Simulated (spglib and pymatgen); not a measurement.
Simulated powder pattern, Co Kα, λ = 1.79026 Å (kinematic, ideal powder, no thermal factors, no anomalous dispersion; the 14 strongest lines at most, above 1 %, up to 2θ = 90°):

| 2θ (°) | I/Imax (%) |
|---|---|
| 18.99 | 18 |
| 32.36 | 23 |
| 40.27 | 100 |
| 43.30 | 64 |
| 47.05 | 27 |
| 51.18 | 14 |
| 55.30 | 23 |
| 55.64 | 8.5 |
| 56.96 | 13 |
| 62.90 | 15 |
| 69.42 | 15 |
| 77.38 | 20 |
| 82.32 | 15 |
| 83.70 | 7.2 |

Q: To which candidate does the pattern belong?
A. Er(BIr)4, P4₂/nmc, origin choice 1 (No. 137), a = b = 5.3757 Å, c = 7.4191 Å, α = β = γ = 90.00°
B. Tm(BIr)4, P4₂/nmc, origin choice 1 (No. 137), a = b = 5.3735 Å, c = 7.4087 Å, α = β = γ = 90.00°
C. Ce2B2Ir5, R-3m, hexagonal axes (No. 166), a = b = 5.5088 Å, c = 31.7493 Å, α = β = 90.00°, γ = 120.00°
D. Gd(BIr)4, P4₂/n, origin choice 1 (No. 86), a = b = 7.6726 Å, c = 3.9855 Å, α = β = γ = 90.00°

A: D, Gd(BIr)4, P4₂/n, origin choice 1 (No. 86), a = b = 7.6726 Å, c = 3.9855 Å, α = β = γ = 90.00°

Other candidates: Tm(BIr)4, DFT-relaxed, Materials Project mp-1178924; Ce2B2Ir5, DFT-relaxed, Materials Project mp-30898; Er(BIr)4, DFT-relaxed, Materials Project mp-1189046.

Coordinates from mp-1106191 of the Materials Project (computed, not measured). By spglib and pymatgen, symprec 0.01 Å.
